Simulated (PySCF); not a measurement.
Gas-phase reaction: (CH₃)₃SiCl + ethylsilane ⇌ CH₃SiH + SiH₃Cl + C₄H₁₀ (isobutane)

Computed with PySCF and rigid-rotor harmonic-oscillator thermochemistry at 1 bar. † marks an energy on the PBE0/def2-TZVP geometry and frequencies. MP2 and CCSD(T) freeze the core. All species are closed-shell singlets. CH₃SiH: computed as isolated molecules; such fragments, hydroxides, amides, oligomers or adducts are transient or little studied in the gas. MP2 isn't extrapolated to the basis-set limit. CCSD(T) isn't extrapolated to the basis-set limit.

LDA/def2-TZVP† gives ΔH°(298 K) = 342 kJ.

Problem. What do CCSD(T)/def2-SVP†, M06-2X/def2-TZVP†, MP2/def2-SVP† give?

Solution. CCSD(T)/def2-SVP†: 278 kJ; M06-2X/def2-TZVP†: 316 kJ; MP2/def2-SVP†: 305 kJ. For scale, ΔH°(298 K) is 342 kJ at this level, 320 kJ at ωB97M-V/def2-TZVP†, and runs from 113 to 342 kJ over the 18 levels computed.
